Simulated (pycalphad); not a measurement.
CALPHAD calculation (pycalphad, COST 507 light-alloy database (1999)), 1 atm. These are 1990s assessments: newer ones move some temperatures and phases. Phase fractions are per mole of atoms.

Task: Give the equilibrium state of Li-2.7Al (at.%) at 147 °C.

Result: 
```
T = 420.00 K, P = 101325 Pa, N = 1 mol of atoms
G = -13849 J/mol, H = 1981 J/mol, S = 37.69 J/(mol K)  (SER reference)
chemical potentials (J/mol): Li -12801, Al -51625
phase             fraction      x(Li)      x(Al)
BCC_A2              0.9137     0.9995   0.000489
AL4LI9              0.0863     0.6923     0.3077
```

Task: Give the equilibrium state of Li-2.7Al (at.%) at 197 °C.

Result: 
```
T = 470.00 K, P = 101325 Pa, N = 1 mol of atoms
G = -15970 J/mol, H = 6619 J/mol, S = 48.06 J/(mol K)  (SER reference)
chemical potentials (J/mol): Li -14961, Al -52317
phase             fraction      x(Li)      x(Al)
LIQUID              0.9631     0.9838     0.0162
AL4LI9              0.0369     0.6923     0.3077
```

Database names, with the compositions (at.%) that they take in these runs: AL4LI9: Li 69 Al 31. BCC_A2 is bcc.
